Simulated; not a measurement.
# Lattice dynamics of InBPt2 (built on the sites of a database entry of BPt), part 2 of 2

Task: relax InBPt2 (built on the sites of a database entry of BPt), then find its harmonic phonons.

DFT LDA, scalar-relativistic, plane waves, norm-conserving pseudopotentials.

So far. Step 4 (Tight relaxation): The largest force component left is 0.12 meV/Å and the pressure is 0.004 GPa, within the tolerances set. The cell now holds 14.23 Å³/atom. Step 5 (Zone-centre response): Before it was imposed, the acoustic sum rule was missed by 1.1e-4 eV/Å². Small misses are needed for a sound result but don't prove that mesh and cutoff are converged. The lowest optical mode is real, 75.0 cm⁻¹. The relaxed cell has a = 3.066, c = 6.994 Å (conventional setting).

The structure was built from a prototype and need not be the compound's stable phase.

### Step 6. The dispersion

The mesh has a single point along some directions, so zone-edge points there are not solved. Linear response on a 2×2×1 q mesh gives force constants as far as a supercell of that size would.

input.yaml reads:

```yaml
crystal:
  lattice:
    - [3.0656599256, 0.0, 0.0]
    - [-1.5328299628, 2.6549393749, 0.0]
    - [0.0, 0.0, 6.9942139439]
  atoms:
    - { symbol: B, position: [0.3333333333, 0.6666666667, 0.25] }
    - { symbol: In, position: [0.6666666667, 0.3333333333, 0.75] }
    - { symbol: Pt, position: [0.0, 0.0, 0.0624709867] }
    - { symbol: Pt, position: [0.0, 0.0, 0.4375290133] }
kpoints:
  mp_grid: { grid: [16, 16, 6] }
hamiltonian:
  xc: lda
  pseudopotentials: { kind: nc }
scf:
  occupations: { method: methfessel_paxton, width: 0.2 }
output:
  eigenvalues: true
phonons:
  method: dfpt
  qmesh: [2, 2, 1]
  temperatures: { t_max: 1000, t_step: 50 }
  qpath:
    path:
      - [[0.0, 0.0, 0.0], [0.5, 0.0, 0.0], [0.33333333, 0.33333333, 0.0], [0.0, 0.0, 0.0], [0.0, 0.0, 0.5], [0.5, 0.0, 0.5], [0.33333333, 0.33333333, 0.5], [0.0, 0.0, 0.5]]
      - [[0.5, 0.0, 0.5], [0.5, 0.0, 0.0]]
      - [[0.33333333, 0.33333333, 0.5], [0.33333333, 0.33333333, 0.0]]
    npoints: 10
```

On the command line:

```
$ dft run input.yaml --threads 8 --pin off --max-ram 14336MiB --backend cpu --events-out ev --progress --plain --runs-dir out
```

Log:

```text
Warning: phonons: the dynamical matrix that this run interpolates holds no multipole term above the dipole-dipole one, and a site of this crystal is no centre of inversion, so its interpolated transverse optical and acoustic branches and sound speeds can stay off near Gamma, and the density of states and the thermodynamics with them. What a run solves at a wave vector of phonons.qpoints, Gamma apart, where the deck admits one, is free of this, and under fd what a larger phonons.supercell samples
[...]
Crystal: 4 atoms, lattice volume = 56.927 Å³
Basis set: ecut = 1142.878222 eV, 5049 PW (Γ), exchange–correlation on 72×72×160 points (8 copies of the dense FFT grid, shifted against one another)
Bands: 32, of which v1, the nominal top of the filled ones, is band 26 counted from 1 (25 counted from 0)
Symmetry: 12 space group operations
k-points: 120 of 1536 (time reversal used)
[...]
SCF iter   1: F=—  HF=-9000.577544 eV  |F-HF|=—  |Δ(HF+E_count)|=         —  Δρ=1.44e-1  dr2=2.02e1  ethr=3.10e-3  ⟨swp⟩=5.8  Hψ=15062  notcnv=0
[...]
SCF iter  12: F=-8996.637243 eV  HF=-8996.637243 eV  |F-HF|=1.82e-12  |Δ(HF+E_count)|=    0.00e0  S|Δr|=    0.00e0  Δρ=3.78e-8  dr2=7.00e-13  ethr=1.00e-12  ⟨swp⟩=16.8  Hψ=27233  notcnv=0
SCF 1 converged in 12 iterations: F = -8996.637243 eV  dr2 = 7.00e-13
[...]
SCF iter   7: F=-8996.637243 eV  HF=-8996.637243 eV  |F-HF|=5.46e-12  |Δ(HF+E_count)|=    0.00e0  S|Δr|=    0.00e0  Δρ=9.56e-8  dr2=5.21e-12  ethr=1.00e-12  ⟨swp⟩=1.6  Hψ=4506  notcnv=0
SCF 2 converged in 7 iterations: F = -8996.637243 eV  dr2 = 5.21e-12
phonons: the bands overlap, so this run is a metal and interpolates without the dipole-dipole term. If the crystal is really an insulator or semiconductor, its LO-TO splitting is missing
NSCF: frozen V_eff on 120 k-points
[...]
DFPT response loops at q = (0, 0, 0) (fractional): preconditioner auto → Kerker (q_TF=auto, 2.687 Å⁻¹) (partly filled bands, converged f_vac=0.000); β = 1.00, the filter's whole step (`scf.mixing.beta` (0.50) is not read by the response loops under this deck's `scf.mixing.preconditioner`; to damp them name `kerker` or `kerker_dos`, under which they read `scf.mixing.beta`, and type it under 1.00, their step now; both keys bind the ground state too); Broyden in place of MSR1
[...]
SCF converged after 12 iterations
[...]
Free energy (F): -8996.637243 eV
[...]
Internal energy: -8996.633980 eV  (E = F + TS)
E sigma→0 (E₀):  -8996.636428 eV
Entropy (-TS):   -0.003263 eV (-0.816 meV/atom)
Fermi energy:    18.732959 eV
[...]
--- Band table (eV; the first three rows and the last of 120) ---
  k-point 0: bands = [... 22 lower, 15.3577, 15.3577, 16.7627, 16.7627, 21.1451, 23.6787, 24.2607, 24.2607, ... 2 higher]
  k-point 1: bands = [... 22 lower, 15.3529, 15.3529, 16.7565, 16.7565, 20.7347, 24.1749, 24.3101, 24.3101, ... 2 higher]
  k-point 2: bands = [... 22 lower, 15.3425, 15.3425, 16.7451, 16.7451, 20.1165, 24.4110, 24.4110, 25.0090, ... 2 higher]
  k-point 119: bands = [... 22 lower, 15.8580, 17.3882, 18.5857, 19.3003, 19.3934, 19.8817, 20.6238, 22.9221, ... 2 higher]
--- Phonons (Γ-DFPT): 6 representative perturbations + reference (Σ response iterations 16) ---
  ASR residual: 7.171e-5 → 0.000e0 eV/Å²; symmetrization residual: 1.341e-5 eV/Å²
  ASR residual per site (eV/Å²): 6.83e-6 3.73e-5 7.17e-5 7.17e-5
[...]
--- Phonons (arbitrary-q DFPT): 2 irreducible q on the 2×2×1 mesh ---
  q = [0.0000, 0.0000, 0.0000] (star 1, of the zone-centre solve; hermiticity 1.54e-6, symmetrization 1.96e-14): -0.00 -0.00 -0.00 74.76 74.76 83.38 83.38 170.32 201.24 423.41 473.94 473.94
  q = [0.0000, -0.5000, 0.0000] (star 3, 9 solved perturbations in 3006 linear systems a pass and spin channel, the states on 418 of 1536 k-point pairs; hermiticity 1.29e-7, symmetrization 7.79e-14, the responses' own estimated error 3.7e-5 eV/Å²): 55.45 75.55 87.33 94.68 104.34 137.02 149.85 161.59 199.21 413.50 494.50 572.60
  sum rule: each row above includes the acoustic sum rule's correction from the zone centre's row sums; it moved no ω² by more than (0.41 cm⁻¹)²
  mesh force constants: q→R imaginary residual 1.17e-17; ASR residual 7.171e-5 → 0.000e0 eV/Å²; symmetrization residual 8.882e-15 eV/Å²
  interpolated dispersion: 93 rows × 12 modes
  density of states and harmonic sums: on the 24×24×9 q-mesh, interpolated from the force constants of a 2×2×1 supercell (no non-analytic term)
  largest difference from the sums on the solved wave vectors: F 1.63e-1 eV, S 2.27e-4 and C_V 6.46e-5 eV/K
  zero-point energy: 0.152988 eV/cell   skipped modes (ω ≤ 0): 3   left out of the sums: 4.82e-5 of the cell's modes: C_V's classical limit lies that fraction below 3 k_B per atom; for a crystal, a wire or a layer, F and S can be off by more, and a phonons.interpolated_qmesh denser along its periods is the remedy for the sampling
```

Wall time 4.2 min (8 threads of Intel Xeon Platinum 8488C (Sapphire Rapids), shared host); peak memory 5.9 GiB.

Numbers from this step:

```yaml
sum_rule_residual_before_enforcement: 7.17e-5 eV/Å²
highest_optical_mode_at_the_zone_centre_no_lo_to_term: 473.9 cm⁻¹
lowest_optical_zone_centre_mode: 74.76 cm⁻¹
lowest_mode_on_the_q_mesh_acoustic_modes_at_gamma_apart: 55.45 cm⁻¹
highest_frequency_at_a_solved_wavevector_no_lo_to_term_at_gamma: 572.6 cm⁻¹
```

Frequencies (cm⁻¹) solved at each irreducible wavevector; negative means imaginary. Frequencies by wavevector, by row:

```tsv
q in reciprocal lattice units	star	mode 1	mode 2	mode 3	mode 4	mode 10	mode 11	mode 12
0 0 0	1	0	0	0	74.8	423.4	473.9	473.9
0 -0.5 0	3	55.5	75.5	87.3	94.7	413.5	494.5	572.6
```

Symmetry leaves 2 wavevectors to solve. The lowest mode among them, the acoustic zeros apart, lies at q = (0, -0.5, 0) and is real, 55.5 cm⁻¹.

### Step 7. Another isotope, element B, natural mass 10.81 amu

An isotope changes the mass and not the force constants, so no new electronic calculation is needed; the shifts show which modes move this element.

The same force constants with the mass of B changed from 10.810 to 10.013 u (phonopy, no LO-TO term). Both lists are sorted by frequency; levels can cross, so a row need not hold one and the same mode. Modes under 3 cm⁻¹ are left out. Isotope shifts, by row:

```tsv
q	rank	natural mass (cm⁻¹)	changed mass (cm⁻¹)
0 0 0	4	74.76	74.76
0 0 0	5	74.76	74.76
0 0 0	6	83.38	83.39
0 0 0	7	83.38	83.39
0 0 0	8	170.3	170.4
0 0 0	9	201.2	201.2
0 0 0	10	423.4	439.5
0 0 0	11	473.9	492
0 0 0	12	473.9	492
0 -0.5 0	1	55.45	55.45
0 -0.5 0	2	75.55	75.58
0 -0.5 0	3	87.33	87.33
0 -0.5 0	4	94.68	94.77
0 -0.5 0	5	104.3	104.3
0 -0.5 0	6	137	137
0 -0.5 0	7	149.8	149.9
0 -0.5 0	8	161.6	161.6
0 -0.5 0	9	199.2	199.2
0 -0.5 0	10	413.5	429.2
0 -0.5 0	11	494.5	513.5
0 -0.5 0	12	572.6	594.9
```

A mode of this element alone would shift by +3.90 %. The highest zone-centre frequency without the field goes from 473.9 to 492.0 cm⁻¹ (+3.8 %). The product of the frequency ratios over all optical modes at Γ is 1.119; the product rule, (m/m′)^(3k/2) (M′/M)^(3/2) with k = 1 such atoms and M the mass of the cell, gives 1.119.

### Step 8. Another isotope, element In, natural mass 114.818 amu

The same for In, from 114.82 to 112.90 u.

A mode of this element alone would shift by +0.84 %. The highest zone-centre frequency without the field goes from 473.9 to 473.9 cm⁻¹ (+0.0 %). The product of the frequency ratios over all optical modes at Γ is 1.020; the product rule, (m/m′)^(3k/2) (M′/M)^(3/2) with k = 1 such atoms and M the mass of the cell, gives 1.020.

### Step 9. Results

```
space group after relaxation (within 0.01 Å)            : P-6m2
volume per atom                                         : 14.2 Å³
electronic character                                    : no gap on this mesh
highest optical mode at the zone centre (no LO-TO term) : 478 cm⁻¹
lowest optical zone-centre mode                         : 75.0 cm⁻¹
lowest mode on the q mesh (acoustic modes at Γ apart)   : 55.5 cm⁻¹
imaginary modes on the 2×2×1 q mesh                     : none
```

**Reading.** The structure is a minimum as far as tested: no mode is imaginary at the 2 irreducible wavevectors of the 2×2×1 mesh, and the softest away from the acoustic zeros lies at 55 cm⁻¹. The optical modes at Γ span 75 to 478 cm⁻¹. The highest mode in this list at Γ, 477.8 cm⁻¹, is mostly motion of B (97 % of the kinetic energy). The q mesh is too sparse to interpolate, so only the solved wavevectors are given. With no gap, or one that is small against the smearing, the frequencies hang on the k mesh and the smearing, most of all near Kohn anomalies. Spin-orbit coupling is left out, which can matter for the heavy elements here. The starting cell was built on a prototype and not taken from a measurement, so the phase need not exist. These are harmonic frequencies at zero temperature: anharmonic shifts, linewidths and thermal expansion are left out.

[Logs are printed without paths, hosts, clocks, repeated set-up lines and the standing remarks that a program may print on its own settings, such as how far it seeks lower states.]

[Hosts, paths, dates, database ids (printed as entryN), source tags and the programs' standing remarks are cut or masked in the printed files.]
